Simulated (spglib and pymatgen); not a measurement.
This cell was written in a non-standard basis with a shifted origin.

```yaml
crystal:
  lattice:
    - [-7.16402, -0.61704, 5.15480]
    - [-1.30425, -1.76218, -6.10535]
    - [8.62423, 0.21047, 4.98949]
  atoms:
    - { symbol: Co, position: [0.99091, 0.03443, 0.16625] }
    - { symbol: In, position: [0.49091, 0.34529, 0.47711] }
    - { symbol: In, position: [0.49091, 0.72357, 0.85539] }
    - { symbol: In, position: [0.99091, 0.03443, 0.66625] }
    - { symbol: In, position: [0.49091, 0.22357, 0.85539] }
    - { symbol: In, position: [0.49091, 0.84529, 0.47711] }
    - { symbol: Nd, position: [0.99091, 0.53443, 0.66625] }
```

Q: Reduce this cell to its standard setting and name the space group.

A: Tetragonal, point group 4/mmm, Pearson symbol tP7; the primitive cell holds 7 atoms. Sites, in one of the equivalent choices of origin:

Space group P4/mmm (No. 123); a = 4.587 Å, b = 4.587 Å, c = 7.565 Å, α = 90.00°, β = 90.00°, γ = 90.00°

```csv
atom,site,symmetry,x,y,z
Nd,1a,4/mmm,0.0000,0.0000,0.0000
In,1c,4/mmm,0.5000,0.5000,0.0000
In,4i,2mm.,0.0000,0.5000,0.3109
Co,1b,4/mmm,0.0000,0.0000,0.5000
```

The structure is the DFT-relaxed one (GGA, GGA+U or r2SCAN) of Materials Project entry mp-1078125. (spglib and pymatgen; tolerance 0.01 Å.)
